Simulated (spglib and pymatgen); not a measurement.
The cell below is in an arbitrary setting: basis, origin, orientation and order of atoms are not standard.

```xyz
16
Lattice="0.0000 0.0000 6.5879 6.8161 13.4461 -6.5879 0.0000 13.4461 -6.5879" Properties=species:S:1:pos:R:3 pbc="T T T"
Bi     0.4578    12.2258     0.3561
Bi     2.6166     5.5027     0.3561
Bi     0.4578     8.3734    -2.9378
Bi     2.6166    15.0965    -2.9378
K      6.0244    13.7761    -2.9378
K      3.8662    20.4992    -9.5257
K      0.7468     4.7063     3.6501
K      3.8662    13.5462    -6.2318
K      2.3276    11.4293    -2.9378
K      2.3276     9.1699     0.3561
K      0.7468     2.4468     0.3561
K      6.0244    20.2692    -6.2318
Sn     5.5965    23.7457    -7.8787
Sn     5.5965    23.7457   -11.1727
Sn     4.2941    17.0227    -7.8787
Sn     4.2941    17.0227    -4.5848
```

Find the space group, the conventional cell and the occupied Wyckoff positions.

Orthorhombic, point group mmm, Pearson symbol oP16; the primitive cell holds 16 atoms. Sites, in one of the equivalent choices of origin:

Space group Pbcm (No. 57); a = 6.8161 Å, b = 13.4461 Å, c = 6.5879 Å, α = 90.00°, β = 90.00°, γ = 90.00°

```csv
atom,site,symmetry,x,y,z
K,4d,..m,0.6160,0.3340,0.2500
K,4d,..m,0.1583,0.5085,0.2500
Sn,4c,2..,0.0955,0.2500,0.0000
Bi,4d,..m,0.3416,0.1068,0.2500
```

The structure is the DFT-relaxed one (GGA, GGA+U or r2SCAN) of Materials Project entry mp-31486. Worked out with spglib and pymatgen to 0.01 Å.
